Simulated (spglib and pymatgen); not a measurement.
## RbVBr₃ in P6₃/mmc

Space group P6₃/mmc (No. 194); a = 7.4479 Å, b = 7.4479 Å, c = 6.4584 Å, α = 90.00°, β = 90.00°, γ = 120.00°

```json
[
 {"atom": "Rb", "site": "2d", "symmetry": "-6m2", "x": "0.6667", "y": "0.3333", "z": "0.2500"},
 {"atom": "V", "site": "2a", "symmetry": "-3m.", "x": "0.0000", "y": "0.0000", "z": "0.0000"},
 {"atom": "Br", "site": "6h", "symmetry": "mm2", "x": "0.1625", "y": "0.3249", "z": "0.2500"}
]
```

Q: Do the factor-group analysis of the Γ-point phonons.

A: Point group 6/mmm, 10 atoms in the primitive cell, 30 modes. Γ = A1g + A2g + 2B1g + E1g + 3E2g + 3A2u + B1u + 2B2u + 4E1u + 2E2u. Acoustic: A2u + E1u. IR active: 2A2u + 3E1u. Raman active: A1g + E1g + 3E2g. Silent: A2g + 2B1g + B1u + 2B2u + 2E2u. (Labels as in phonopy's character tables, standard setting.)

Coordinates from mp-570099 of the Materials Project (computed, not measured). Analysis: spglib and pymatgen, 0.01 Å.
